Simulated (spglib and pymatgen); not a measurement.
Space group Cmcm (No. 63); a = 4.6186 Å, b = 15.1339 Å, c = 11.7255 Å, α = 90.00°, β = 90.00°, γ = 90.00°

| atom | site | symmetry | x | y | z |
|---|---|---|---|---|---|
| Ca | 4a | 2/m.. | 0.0000 | 0.0000 | 0.0000 |
| In | 4c | m2m | 0.0000 | 0.2483 | 0.2500 |
| I | 8f | m.. | 0.0000 | 0.6372 | 0.0554 |
| I | 4c | m2m | 0.0000 | 0.0800 | 0.7500 |

Q: Do the factor-group analysis of the Γ-point phonons.

A: Point group mmm, 10 atoms in the primitive cell, 30 modes. Γ = 4Ag + 3B1g + B2g + 4B3g + 2Au + 6B1u + 6B2u + 4B3u. Acoustic: B1u + B2u + B3u. IR active: 5B1u + 5B2u + 3B3u. Raman active: 4Ag + 3B1g + B2g + 4B3g. Silent: 2Au. (Labels as in phonopy's character tables, standard setting.)

Structure: Materials Project mp-1206105, relaxed with DFT. Worked out with spglib and pymatgen to 0.01 Å.
